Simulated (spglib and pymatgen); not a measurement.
An unreduced description of a crystal follows.

```cif
data_Cu2Sc2Se4
_chemical_formula_sum 'Cu2 Sc2 Se4'
_space_group_name_H-M_alt 'P 1'
_space_group_IT_number 1
_cell_length_a 12.00460
_cell_length_b 6.72294
_cell_length_c 7.48396
_cell_angle_alpha 117.423
_cell_angle_beta 88.690
_cell_angle_gamma 33.598
loop_
_space_group_symop_operation_xyz
  'x, y, z'
loop_
_atom_site_label
_atom_site_type_symbol
_atom_site_fract_x
_atom_site_fract_y
_atom_site_fract_z
_atom_site_occupancy
Cu1 Cu 0.83354 0.64409 0.80475 1
Cu2 Cu 0.95532 0.85089 0.92653 1
Sc1 Sc 0.63719 0.51284 0.60840 1
Sc2 Sc 0.15167 0.98214 0.12288 1
Se1 Se 0.02419 0.44275 0.99540 1
Se2 Se 0.52137 0.96028 0.49258 1
Se3 Se 0.76467 0.05223 0.73588 1
Se4 Se 0.26749 0.53470 0.23870 1
```

Problem. Reduce this cell to its standard setting and name the space group.

Solution. Monoclinic, point group 2/m, Pearson symbol mS16; the primitive cell holds 8 atoms. Sites, in one of the equivalent choices of origin:

Space group C2/m (No. 12); a = 14.291 Å, b = 3.901 Å, c = 6.723 Å, α = 90.00°, β = 117.29°, γ = 90.00°

```json
[
 {"atom": "Sc", "site": "4i", "symmetry": "m", "x": "0.2428", "y": "0.0000", "z": "0.2347"},
 {"atom": "Cu", "site": "4i", "symmetry": "m", "x": "0.4391", "y": "0.0000", "z": "0.1034"},
 {"atom": "Se", "site": "4i", "symmetry": "m", "x": "0.1298", "y": "0.5000", "z": "0.3047"},
 {"atom": "Se", "site": "4i", "symmetry": "m", "x": "0.1269", "y": "0.0000", "z": "0.7872"}
]
```

The structure is the DFT-relaxed one (GGA, GGA+U or r2SCAN) of Materials Project entry mp-1219343. By spglib and pymatgen, symprec 0.01 Å.
